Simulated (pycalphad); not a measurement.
Computed with pycalphad from the COST 507 light-alloy database (1999), at 1 atm. No gas phase is included, though pure Mg would boil below 1650 K. The data set is of 1999 and partly superseded. Kinetics are ignored, which matters at the lower temperatures.

# Mg-0.3541Al-0.4957Mn (wt.%): equilibrium cooling sequence

| T (K) | phases above | phases below |
|---|---|---|
| 921.4 | liquid | hcp + liquid |
| 917.3 | hcp + liquid | hcp |
| 894.2 | hcp | β-Mn + hcp |
| 642.7 | β-Mn + hcp | AL8MN5_D810 + β-Mn + hcp |
| 603.9 | AL8MN5_D810 + β-Mn + hcp | AL8MN5_D810 + hcp |
| 388.2 | AL8MN5_D810 + hcp | AL11MN4 + AL8MN5_D810 + hcp |

Changes were sought between steps of 40 K, so a narrower field can be missed.

Database names, with the compositions (at.%) that they take in these runs: AL8MN5_D810: Al 50-58 Mn 42-50; AL11MN4: Al 73 Mn 27.
